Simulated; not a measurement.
Dissociation curve of AsH, triplet.

Computed with: UHF/cc-pVTZ; UMP2 = MP2 on UHF/cc-pVTZ, cores with 3d frozen run with an electronic-structure code; UCCSD = CCSD on UHF/cc-pVTZ, cores with 3d frozen run with an electronic-structure code; UCCSD(T) = CCSD(T) on UHF/cc-pVTZ, cores with 3d frozen; CASSCF(6,5)/cc-pVTZ; MRCISD+Q = unnamed code with FIC MRCISD+Q on CASSCF(6,5)/cc-pVTZ, cores with 3d frozen; NEVPT2 = SC NEVPT2 on CASSCF(6,5)/cc-pVTZ, cores with 3d frozen; NEVPT4(SD) = FIC NEVPT4(SD) on CASSCF(6,5)/cc-pVTZ, cores with 3d frozen run with an electronic-structure code; UCCSDT = CCSDT on UHF/cc-pVTZ, cores with 3d frozen run with an electronic-structure code; UCCSDT(Q) = unnamed code with CCSDT(Q) on UHF/cc-pVTZ, cores with 3d frozen; UKS-PBE = unrestricted PBE/cc-pVTZ; UKS-BLYP = unrestricted BLYP/cc-pVTZ; FCI = full CI/cc-pVTZ, cores with 3d frozen.

All curves are set to zero at 1.52 Å and compared with full CI in the same basis at 1.52, 1.56, 1.62, 1.69, 1.79, 1.89, 2.02, 2.18, 2.42, 2.65, 2.93, 3.27, 3.72, 4.33, 5.08 Å.

### Question
Order the methods by the spread of their error (largest minus smallest) over these points.

### Answer
MRCISD+Q has the smallest spread and UHF the largest. In order (mEh): MRCISD+Q 0.49, UCCSDT(Q) 0.56, UCCSDT 0.84, NEVPT4(SD) 1.37, UCCSD(T) 3.31, UCCSD 5.41, NEVPT2 5.96, UKS-PBE 7.60, UKS-BLYP 12.79, CASSCF(6,5) 17.06, UMP2 20.08, UHF 38.21.

Errors against full CI at some of the points (mEh):

| method | 1.89 Å | 2.18 Å | 2.93 Å | 3.72 Å | 5.08 Å |
|---|---|---|---|---|---|
| MRCISD+Q | 0.1 | 0.2 | 0.0 | -0.3 | -0.3 |
| UCCSDT(Q) | 0.0 | 0.0 | 0.0 | -0.3 | -0.5 |
| UCCSDT | 0.0 | 0.2 | 0.3 | -0.3 | -0.5 |
| NEVPT4(SD) | -0.2 | -0.4 | -0.9 | -1.3 | -1.4 |
| UCCSD(T) | 0.3 | 1.2 | 1.9 | -0.3 | -0.7 |
| UCCSD | 1.0 | 2.9 | 1.7 | -1.1 | -1.5 |
| NEVPT2 | -1.3 | -2.4 | -4.9 | -5.9 | -6.0 |
| UKS-PBE | -1.8 | -0.9 | 4.9 | 5.6 | 5.8 |
| UKS-BLYP | -2.8 | -3.0 | 4.3 | 8.5 | 9.6 |
| CASSCF(6,5) | -3.4 | -6.7 | -14.4 | -16.7 | -17.1 |
| UMP2 | 4.3 | 12.3 | -2.8 | -7.3 | -7.8 |
| UHF | 5.7 | 1.9 | -25.3 | -31.4 | -32.2 |

The unrestricted determinant behind UHF, UMP2, UCCSD, UCCSD(T), UCCSDT, UCCSDT(Q) is spin-contaminated at 2.02 to 5.08 Å (<S²> up to 3.0, against 2.00 for a pure triplet). The unrestricted determinant behind UKS-PBE, UKS-BLYP is spin-contaminated at 2.42 to 5.08 Å (<S²> up to 3.0, against 2.00 for a pure triplet).
